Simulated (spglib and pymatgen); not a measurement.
Total pair distribution g(r) of the ideal crystal, all pairs weighted alike, broadened by a Gaussian of σ = 0.08 Å:

(r (Å), g(r)): (2.5, 0.00); (2.6, 0.01); (2.7, 0.33); (2.8, 3.85); (2.9, 9.70); (3.0, 5.22); (3.1, 0.60); (3.2, 0.01); (3.3, 0.00); (3.4, 0.00); (3.5, 0.00); (3.6, 0.00); (3.7, 0.00); (3.8, 0.00); (3.9, 0.07); (4.0, 0.87); (4.1, 2.31); (4.2, 1.45); (4.3, 0.22); (4.4, 0.01); (4.5, 0.00); (4.6, 0.00); (4.7, 0.00); (4.8, 0.07); (4.9, 1.31); (5.0, 5.53); (5.1, 5.13); (5.2, 1.05); (5.3, 0.05); (5.4, 0.00); (5.5, 0.00); (5.6, 0.05); (5.7, 0.73); (5.8, 2.28); (5.9, 1.61); (6.0, 0.25)

Problem. Which structure gives this pair distribution?
(A) PbAu2, Pbcn (No. 60), a = 7.9920 Å, b = 5.6913 Å, c = 11.4300 Å, α = β = γ = 90.00°
(B) ZrAu4, Pnma (No. 62), a = 5.0794 Å, b = 4.9308 Å, c = 14.4529 Å, α = β = γ = 90.00°
(C) AgAu3, I4/mmm (No. 139), a = b = 4.1050 Å, c = 8.3088 Å, α = β = γ = 90.00°
(D) Sn2Au, Pbca (No. 61), a = 6.9561 Å, b = 7.0665 Å, c = 12.0363 Å, α = β = γ = 90.00°

Solution. C, AgAu3, I4/mmm (No. 139), a = b = 4.1050 Å, c = 8.3088 Å, α = β = γ = 90.00°

Other candidates: ZrAu4, DFT-relaxed, Materials Project mp-17813; Sn2Au, DFT-relaxed, Materials Project mp-1462; PbAu2, DFT-relaxed, Materials Project mp-1190478.

Structure: Materials Project mp-1183224, relaxed with DFT. By spglib and pymatgen, symprec 0.01 Å.
